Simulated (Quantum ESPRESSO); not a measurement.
```
CELL_PARAMETERS angstrom
      3.22015    -4.13844     0.00000
      3.22015     4.13844     0.00000
     -1.05229     0.00000     4.37320
ATOMIC_POSITIONS crystal
  Mg 0.68793 0.31207 0.50000
  Mg 0.31207 0.68793 0.50000
  P  0.78009 0.78009 0.09325
  P  0.21991 0.21991 0.90675
  O  0.92560 0.62126 0.27967
  O  0.07440 0.37874 0.72033
  O  0.37874 0.07440 0.72033
  O  0.62126 0.92560 0.27967
  O  0.00000 0.00000 0.00000
  O  0.61907 0.61907 0.78722
  O  0.38093 0.38093 0.21278
```
The cell comes from the Materials Project (a computed structure). It is Mg2P2O7 in C2/m; whether this form has been observed was not checked. Stability against distortions was not tested. Forces on the atoms reach 0.63 eV/Å at this level.

A lattice sum over point charges, one formal value an element (Mg +2, P +5, O -2), with no Sternheimer factor, costs far less than a self-consistent run. Taken along the main axis of each site's self-consistent tensor, it gives:

```tsv
site	V along that axis, point charges (a.u.)
Mg (atoms 1, 2)	0.031
P (atoms 3, 4)	0.056
O1 (atoms 5, 6, 7, 8)	0.371
O2 (atom 9)	0.661
O3 (atoms 10, 11)	0.374
```

Question: How do the values of the PAW reconstruction of the field gradient on a scalar-relativistic PBE ground state (a modified build of Quantum ESPRESSO, JTH datasets) compare?

Answer: 
```
site  Vzz, PAW (a.u.)  PAW over point charges
----  ---------------  ----------------------
Mg              0.197                     6.3
P               0.703                      12
O1              0.911                     2.5
O2              1.535                     2.3
O3              0.947                     2.5
```
  Cores are frozen. Against all-electron runs on small test molecules, this scheme's |Vzz| missed by −2 to +6 % on O. Mg, P had no test against all-electron runs.
